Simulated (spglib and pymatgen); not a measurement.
Mg$_{6}$Cu$_{16}$Si$_{7}$ structure problem

This cell was written in a non-standard basis with a shifted origin.

```xyz
29
Lattice="-2.5928 5.7914 -5.1738 -4.1742 -1.5101 6.8794 5.7968 14.2763 -12.8363" Properties=species:S:1:pos:R:3 pbc="T T T"
Cu     4.4295    12.9279   -11.3881
Cu    -2.2245     2.4330     1.7581
Cu     0.7401    12.0231   -10.5521
Cu    -0.6295    11.5276    -8.2948
Cu    -0.5341     2.5594    -2.0603
Cu     0.1446     8.9195    -5.1243
Cu    -4.0494     4.7835    -1.1743
Cu    -0.4883     8.9979    -7.8320
Cu    -2.4940     8.2723    -4.5263
Cu     0.7576     6.2151    -5.3459
Cu     1.5908    10.1228    -8.8544
Cu     1.7016    12.6212    -8.2388
Cu    -0.1171    15.8045   -10.2421
Cu    -1.7262     4.8313    -2.2849
Cu     2.6875    16.8191   -14.8643
Cu    -1.8810     5.5679    -4.7480
Mg     2.0753     8.0824    -7.0287
Mg     2.2489    14.3547   -10.4184
Mg     3.9451    14.9683   -13.2138
Mg    -1.9420    10.6241    -6.0162
Mg    -0.4028     7.1860    -2.9447
Mg     1.1954    16.7080   -12.5207
Si     3.0102    11.5254   -10.1213
Si     0.1118     4.3872    -3.7031
Si     0.9231    10.7703    -6.6815
Si    -3.2717     6.5279    -2.8503
Si    -1.1846     7.2829    -6.2900
Si    -1.9753     3.6322    -0.2634
Si    -0.3733    13.6660    -9.2684
```

**Question.** Find the space group, the conventional cell and the occupied Wyckoff positions.

**Answer.** Cubic, point group m-3m, Pearson symbol cF116; the primitive cell holds 29 atoms. Sites, in one of the equivalent choices of origin:

Space group Fm-3m (No. 225); a = 11.579 Å, b = 11.579 Å, c = 11.579 Å, α = 90.00°, β = 90.00°, γ = 90.00°

```csv
atom,site,symmetry,x,y,z
Mg,24e,4m.m,0.0000,0.0000,0.2032
Si,4b,m-3m,0.5000,0.5000,0.5000
Si,24d,m.mm,0.0000,0.2500,0.2500
Cu,32f,.3m,0.3799,0.3799,0.3799
Cu,32f,.3m,0.1680,0.1680,0.1680
```

Structure: Materials Project mp-21612, relaxed with DFT. (spglib and pymatgen; tolerance 0.01 Å.)
